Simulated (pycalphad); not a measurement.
CALPHAD calculation (pycalphad, COST 507 light-alloy database (1999)), 1 atm. The data set is of 1999 and partly superseded. Kinetics are ignored, which matters at the lower temperatures.

Molar enthalpy of Mg-1.807Li-2.777Al (wt.%) in equilibrium (SER reference):

| T (K) | H (kJ/mol) | phases |
|---|---|---|
| 1050 | 29.46 | liquid |
| 1010 | 28.11 | liquid |
| 970 | 26.75 | liquid |
| 930 | 25.39 | liquid |
| 910 | 24.72 | liquid |
| 890 | 20.99 | liquid + hcp |
| 850 | 15.21 | hcp |
| 830 | 14.59 | hcp |
| 810 | 13.98 | hcp |
| 770 | 12.77 | hcp |
| 730 | 11.57 | hcp |
| 690 | 10.40 | hcp |
| 650 | 9.24 | hcp |
| 610 | 8.10 | hcp |
| 570 | 6.81 | hcp + ALLI |
| 530 | 5.32 | hcp + ALLI |
| 490 | 3.98 | hcp + ALLI |
| 450 | 2.77 | hcp + ALLI |
| 410 | 1.65 | hcp + ALLI |
| 370 | 0.58 | hcp + ALLI |

Cooling from 910 K to 850 K, across the freezing range, releases 9.5 kJ/mol, or 408 J/g. The slope is 34 J/(mol K) in the liquid and 31 J/(mol K) just below the solidus, where it includes any heat of precipitation. Liquidus 897 K, solidus 853 K. Changes were sought between steps of 20 K, so a narrower field can be missed.

Database names, with the compositions (at.%) that they take in these runs: ALLI: Li 49 Al 48 Mg 1.
